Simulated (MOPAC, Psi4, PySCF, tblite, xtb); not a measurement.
Dimer C3H6 ··· Na+ (SMILES C1CC1 and [Na+]) (charge +1), singlet at R = 2.94 Å between the centres of mass, closest contact 2.61 Å (lowest of the rigid-body minima from ten starts at GFN2-xTB). Geometry in Å and degrees:

```
C
H 1 1.0816
H 1 1.0816 2 114.23
C 1 1.5034 2 118.05 3 145.49
H 4 1.0816 1 118.05 2 -144.17
H 4 1.0816 5 114.23 1 -145.49
C 4 1.5034 5 118.05 6 -145.49
H 7 1.0816 4 118.05 5 144.17
H 7 1.0816 8 114.23 1 -145.49
Na 1 2.6125 2 82.91 3 -78.74
```

- GFN2-xTB (tblite)
- SAPT0/jun-cc-pVDZ, all electrons correlated (Psi4)
- B3LYP/def2-TZVP, counterpoise-corrected (Psi4)
- B3LYP-D3(BJ)/def2-TZVP, counterpoise-corrected (Psi4)
- PBE/def2-TZVP, counterpoise-corrected (Psi4)
- PBE-D3(BJ)/def2-TZVP, counterpoise-corrected (Psi4)
- wB97X-D/def2-TZVP, counterpoise-corrected (Psi4)
- HF/aug-cc-pVDZ, counterpoise-corrected (Psi4)
- MP2/aug-cc-pVDZ = Psi4 with DF-MP2/aug-cc-pVDZ, all electrons correlated, counterpoise-corrected
- SCS-MP2/aug-cc-pVDZ = DF-SCS-MP2/aug-cc-pVDZ, all electrons correlated, counterpoise-corrected run with Psi4
- AM1, restricted, heats of formation (MOPAC)
- PM6, restricted, heats of formation (MOPAC)
- GFN1-xTB (xtb)
- RKS-B3LYP/6-31G* = restricted B3LYP/6-31G*, spherical d, no counterpoise correction in PySCF
- RKS-B3LYP/6-311+G** = PySCF with restricted B3LYP/6-311+G**, spherical d, no counterpoise correction
- RHF/6-31G* = restricted Hartree-Fock/6-31G*, spherical d, no counterpoise correction run with PySCF
- RKS-B3LYP/LANL2DZ = PySCF 2.14.0 with restricted B3LYP/LANL2DZ, with its core potentials past Ne, no counterpoise correction

Question: What interaction energy does each level give?

Answer: 
| method | E_int / kJ/mol |
|---|---|
| GFN2-xTB | -83.48 |
| B3LYP-D3(BJ)/def2-TZVP | -68.61 |
| RKS-B3LYP/6-31G* | -67.06 |
| PBE-D3(BJ)/def2-TZVP | -66.98 |
| PBE/def2-TZVP | -61.75 |
| wB97X-D/def2-TZVP | -60.73 |
| B3LYP/def2-TZVP | -58.10 |
| RKS-B3LYP/6-311+G** | -57.79 |
| RHF/6-31G* | -52.76 |
| MP2/aug-cc-pVDZ | -51.80 |
| RKS-B3LYP/LANL2DZ | -51.77 |
| HF/aug-cc-pVDZ | -51.23 |
| AM1 | -50.62 |
| SCS-MP2/aug-cc-pVDZ | -50.53 |
| SAPT0/jun-cc-pVDZ | -47.09 |
| GFN1-xTB | -43.55 |
| PM6 | -7.52 |
